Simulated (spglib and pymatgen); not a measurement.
A powder of Sr3Y(BO3)3 is trigonal.

Simulated powder pattern, Mo Kα, λ = 0.71073 Å (kinematic, ideal powder, no thermal factors, no anomalous dispersion; the 18 strongest lines at most, above 1 %, up to 2θ = 45°):

```json
[
 {"2θ (°)": "10.79", "I/Imax (%)": "33"},
 {"2θ (°)": "12.84", "I/Imax (%)": "13"},
 {"2θ (°)": "12.97", "I/Imax (%)": "13"},
 {"2θ (°)": "13.10", "I/Imax (%)": "100"},
 {"2θ (°)": "14.17", "I/Imax (%)": "40"},
 {"2θ (°)": "14.40", "I/Imax (%)": "15"},
 {"2θ (°)": "15.59", "I/Imax (%)": "12"},
 {"2θ (°)": "16.01", "I/Imax (%)": "29"},
 {"2θ (°)": "16.90", "I/Imax (%)": "17"},
 {"2θ (°)": "17.19", "I/Imax (%)": "21"},
 {"2θ (°)": "19.84", "I/Imax (%)": "36"},
 {"2θ (°)": "21.36", "I/Imax (%)": "12"},
 {"2θ (°)": "21.52", "I/Imax (%)": "23"},
 {"2θ (°)": "21.67", "I/Imax (%)": "16"},
 {"2θ (°)": "21.90", "I/Imax (%)": "17"},
 {"2θ (°)": "22.64", "I/Imax (%)": "20"},
 {"2θ (°)": "23.50", "I/Imax (%)": "21"},
 {"2θ (°)": "35.22", "I/Imax (%)": "11"}
]
```

Question: Index the lines and give the lattice centring and cell parameters.

Answer: Centring R, a = b = 12.583 Å, c = 9.531 Å, α = β = 90.00°, γ = 120.00°. Lines: 10.79° (2 1 -3 1)+(3 -1 -2 1), 12.84° (0003), 12.97° (2 2 -4 0), 13.10° (3 -2 -1 2)+(1 2 -3 2), 14.17° (4 -3 -1 1)+(1 3 -4 1), 14.40° (2 -1 -1 3)+(1 1 -2 3), 15.59° (4 0 -4 1), 16.01° (3 1 -4 2)+(4 -1 -3 2), 16.90° (5 -2 -3 1)+(3 2 -5 1), 17.19° (1 4 -5 0)+(4 1 -5 0), 19.84° (2 1 -3 4)+(3 -1 -2 4), 21.36° (6 -1 -5 1)+(5 1 -6 1), 21.52° (4 1 -5 3)+(1 4 -5 3), 21.67° (4 2 -6 2)+(6 -2 -4 2), 21.90° (4 -3 -1 4)+(1 3 -4 4), 22.64° (1 5 -6 2)+(6 -5 -1 2), 23.50° (5 2 -7 0)+(2 5 -7 0), 35.22° (7 -5 -2 6)+(5 2 -7 6). The structure behind the pattern has space group R-3, hexagonal axes (No. 148); the lines alone need not fix it.

The structure is the DFT-relaxed one (GGA, GGA+U or r2SCAN) of Materials Project entry mp-17025. Analysis: spglib and pymatgen, 0.01 Å.
